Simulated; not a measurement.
The band gap in a series of structures.

Cell A: ZnO (wurtzite, P6₃mc), 4 atoms in the cell, k-point mesh 12×12×8 on the run's own vectors.
```yaml
crystal:
  lattice:
    - [3.27945, 0.00000, 0.00000]
    - [-1.63973, 2.84009, 0.00000]
    - [0.00000, 0.00000, 5.29341]
  atoms:
    - { symbol: Zn, position: [0.33333, 0.66667, 0.49997] }
    - { symbol: Zn, position: [0.66667, 0.33333, 0.99997] }
    - { symbol: O, position: [0.66667, 0.33333, 0.37904] }
    - { symbol: O, position: [0.33333, 0.66667, 0.87904] }
```

Cell B: ZnO2 (Pa-3), 12 atoms in the cell; this is a cell whose start was taken from, or built on, an entry of a structure database, and that this text hasn't matched to a measured one, k-point mesh 8×8×8 on the run's own vectors.
```
ZnO2
1.0
    4.94896     0.00000     0.00000
    0.00000     4.94896     0.00000
    0.00000     0.00000     4.94896
Zn O
4 8
Cartesian
  0.00000   2.47448   2.47448
  2.47448   2.47448   0.00000
  2.47448   0.00000   2.47448
  0.00000   0.00000   0.00000
  2.04311   0.43137   4.51759
  2.90585   4.51759   0.43137
  0.43137   4.51759   2.04311
  4.51759   0.43137   2.90585
  4.51759   2.04311   0.43137
  0.43137   2.90585   4.51759
  2.90585   2.90585   2.90585
  2.04311   2.04311   2.04311
```

All numbers come from an electronic-structure code, plane waves with PAW, the program's default PAW set, cutoff 500 eV. The structures are at rest with PBE; other levels are single points on them. Neutral cells; Fermi-Dirac smearing of at most 0.05 eV in the solids, energies taken to zero width. The lattices are those relaxed with PBE, so at other levels the solids can be strained. Cells are local rest points, mostly with their start's symmetry. A dispersion term ran beside these levels; it doesn't touch the electrons. Gaps are highest filled to lowest empty Kohn-Sham level on the run's k-point mesh, states of defects and surfaces included; edges off the mesh make the true gap smaller, and under 0.08 eV counts as none; a gap is called direct where the least direct separation is within 0.02 eV of it.

Question: Predict the band gap (eV) of each cell with r2SCAN.

Answer: 
```
cell           r2SCAN
----  ---------------
A       1.17 (direct)
B     2.78 (indirect)
```

With r2SCAN the value of B exceeds that of A by 1.61 eV.
